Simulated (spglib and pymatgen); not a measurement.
```
Cs2LiCeBr6
1.0
    0.00000     5.69479     5.69479
    5.69479     0.00000     5.69479
    5.69479     5.69479     0.00000
Cs Li Ce Br
2 1 1 6
Direct
  0.75000   0.75000   0.75000
  0.25000   0.25000   0.25000
  0.50000   0.50000   0.50000
  0.00000   0.00000   0.00000
  0.74482   0.25518   0.25518
  0.25518   0.74482   0.74482
  0.25518   0.74482   0.25518
  0.74482   0.25518   0.74482
  0.25518   0.25518   0.74482
  0.74482   0.74482   0.25518
```

Problem. Compute the reciprocal basis b1, b2, b3 (a_i·b_j = 2π δ_ij).

Solution. rows in 1/Å:
```
-0.5517   0.5517   0.5517
 0.5517  -0.5517   0.5517
 0.5517   0.5517  -0.5517
```

Zone volume 0.6715 Å⁻³.

Problem. How many irreducible k-points remain of a Γ-centred 6×6×6 mesh, with time reversal?

Solution. 16 of 216.

Problem. Give a standard band path and its points in this reciprocal basis.

Solution. Several could match; the one computed here: the path of Hinuma et al. (seekpath, lattice type cF2): Γ–X, X–U, K–Γ, Γ–L, L–W, W–X.

| point | k1 | k2 | k3 |
|---|---|---|---|
| Γ | 0.0000 | 0.0000 | 0.0000 |
| X | 0.5000 | 0.0000 | 0.5000 |
| U | 0.6250 | 0.2500 | 0.6250 |
| K | 0.3750 | 0.3750 | 0.7500 |
| L | 0.5000 | 0.5000 | 0.5000 |
| W | 0.5000 | 0.2500 | 0.7500 |

The structure is the DFT-relaxed one (GGA, GGA+U or r2SCAN) of Materials Project entry mp-1111848. (spglib and pymatgen; tolerance 0.01 Å.)
